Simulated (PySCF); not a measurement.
Gas-phase reaction: SF2 → SF + F

Energies from PySCF (xtb for GFN2), thermal terms from the rigid-rotor harmonic-oscillator model, ideal gas at 1 bar. Table values come from the NASA 1993 polynomials. † marks an energy on the PBE0/def2-TZVP geometry and frequencies; other levels use their own. MP2 and CCSD(T) freeze the core. 6-31G* has spherical d functions here. Open shells (unrestricted): SF (multiplicity 2), F (multiplicity 2); the rest are closed-shell singlets. GFN2 has no spin-polarisation term. Spin-orbit splitting is ignored; it lowers the true energy and changes the entropy of SF, F. MP2 isn't extrapolated to the basis-set limit. CCSD(T) isn't extrapolated to the basis-set limit. The table's entry may be an old estimate for SF2, SF (not checked at source).

| level | ΔH°(298 K), kJ |
|---|---|
| table | 389.0 |
| BLYP/def2-TZVP† | [?] |
| CCSD(T)/def2-SVP† | 305.2 |
| GFN2-xTB | [?] |
| HF/6-31G* | 158.6 |
| MP2/def2-TZVPP† | 388.2 |
| PBE0/def2-QZVP† | [?] |
| r2SCAN/def2-TZVP† | [?] |
| ωB97M-V/def2-TZVP† | 382.2 |

### Question
What belongs in the gaps?

### Answer

- BLYP/def2-TZVP†, ΔH°(298 K), kJ: 377.4
- GFN2-xTB, ΔH°(298 K), kJ: 385.4
- PBE0/def2-QZVP†, ΔH°(298 K), kJ: 369.7
- r2SCAN/def2-TZVP†, ΔH°(298 K), kJ: 373.4
